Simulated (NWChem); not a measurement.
Isomers of C₃H₄ClF, each optimised at B3LYP/6-31G* with NWChem, gas phase unless a solvent is named. Pople sets run with spherical d functions.

A: C/C=C(\F)Cl
B: C/C(F)=C\Cl
C: FC1(Cl)CC1
D: F/C=C(\C)Cl

Question: Rank them by dipole (D), B3LYP/6-31G*, lowest first.

Answer: D (0.59), B (1.02), A (1.77), C (2.24)
